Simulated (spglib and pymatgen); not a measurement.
Space group C2/c (No. 15); a = 17.0661 Å, b = 7.9535 Å, c = 11.5083 Å, α = γ = 90.00°, β = 131.19°

| atom | site | symmetry | x | y | z |
|---|---|---|---|---|---|
| Al | 8f | 1 | 0.0816 | 0.2459 | 0.5307 |
| Co | 4e | 2 | 0.0000 | 0.0099 | 0.2500 |
| Cl | 8f | 1 | 0.1597 | 0.5345 | 0.0580 |
| Cl | 8f | 1 | 0.1451 | 0.0186 | 0.5096 |
| Cl | 8f | 1 | 0.4159 | 0.2794 | 0.2804 |
| Cl | 8f | 1 | 0.0731 | 0.2262 | 0.1930 |

**Question.** List all atoms of the conventional cell.

**Answer.** 44 atoms, in fractional coordinates:

| atom | x | y | z |
|---|---|---|---|
| Al | 0.0816 | 0.2459 | 0.5307 |
| Al | 0.0816 | 0.7541 | 0.0307 |
| Al | 0.4184 | 0.2541 | 0.4693 |
| Al | 0.4184 | 0.7459 | 0.9693 |
| Al | 0.5816 | 0.2541 | 0.0307 |
| Al | 0.5816 | 0.7459 | 0.5307 |
| Al | 0.9184 | 0.2459 | 0.9693 |
| Al | 0.9184 | 0.7541 | 0.4693 |
| Co | 0.0000 | 0.0099 | 0.2500 |
| Co | 0.0000 | 0.9901 | 0.7500 |
| Co | 0.5000 | 0.4901 | 0.7500 |
| Co | 0.5000 | 0.5099 | 0.2500 |
| Cl | 0.1597 | 0.4655 | 0.5580 |
| Cl | 0.1597 | 0.5345 | 0.0580 |
| Cl | 0.3403 | 0.0345 | 0.4420 |
| Cl | 0.3403 | 0.9655 | 0.9420 |
| Cl | 0.6597 | 0.0345 | 0.0580 |
| Cl | 0.6597 | 0.9655 | 0.5580 |
| Cl | 0.8403 | 0.4655 | 0.9420 |
| Cl | 0.8403 | 0.5345 | 0.4420 |
| Cl | 0.1451 | 0.0186 | 0.5096 |
| Cl | 0.1451 | 0.9814 | 0.0096 |
| Cl | 0.3549 | 0.4814 | 0.4904 |
| Cl | 0.3549 | 0.5186 | 0.9904 |
| Cl | 0.6451 | 0.4814 | 0.0096 |
| Cl | 0.6451 | 0.5186 | 0.5096 |
| Cl | 0.8549 | 0.0186 | 0.9904 |
| Cl | 0.8549 | 0.9814 | 0.4904 |
| Cl | 0.0841 | 0.2206 | 0.7196 |
| Cl | 0.0841 | 0.7794 | 0.2196 |
| Cl | 0.4159 | 0.2794 | 0.2804 |
| Cl | 0.4159 | 0.7206 | 0.7804 |
| Cl | 0.5841 | 0.2794 | 0.2196 |
| Cl | 0.5841 | 0.7206 | 0.7196 |
| Cl | 0.9159 | 0.2206 | 0.7804 |
| Cl | 0.9159 | 0.7794 | 0.2804 |
| Cl | 0.0731 | 0.2262 | 0.1930 |
| Cl | 0.0731 | 0.7738 | 0.6930 |
| Cl | 0.4269 | 0.2738 | 0.8070 |
| Cl | 0.4269 | 0.7262 | 0.3070 |
| Cl | 0.5731 | 0.2738 | 0.6930 |
| Cl | 0.5731 | 0.7262 | 0.1930 |
| Cl | 0.9269 | 0.2262 | 0.3070 |
| Cl | 0.9269 | 0.7738 | 0.8070 |

Coordinates from mp-540759 of the Materials Project (computed, not measured). By spglib and pymatgen, symprec 0.01 Å.
